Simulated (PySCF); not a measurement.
Be(H)(NMe2) (C2H7BeN), SMILES [BeH][N](C)C.

The structure is a stationary point at B3LYP-D3(BJ)/def2-SVP.

All values below come from C-PCM-ωB97X/def2-SVP (PySCF 2.14.0).

The values are the electrostatic part of the solvation free energy, E(continuum) − E(gas) at the gas-phase geometry, in a cavity of scaled van der Waals radii (PySCF's table); cavitation and dispersion terms are not included. A continuum can't describe solvent molecules that bind to the metal. In vacuum the orbital gap is 10.62 eV. The dipole moment in vacuum is 1.41 D.

```tsv
solvent	ε	ΔG(elec) (kcal/mol)	dipole (D)	gap (eV)
water	78.36	-3.6	1.60	10.78
chloroform	4.71	-2.8	1.56	10.75
dimethylsulfoxide	46.83	-3.6	1.60	10.78
```
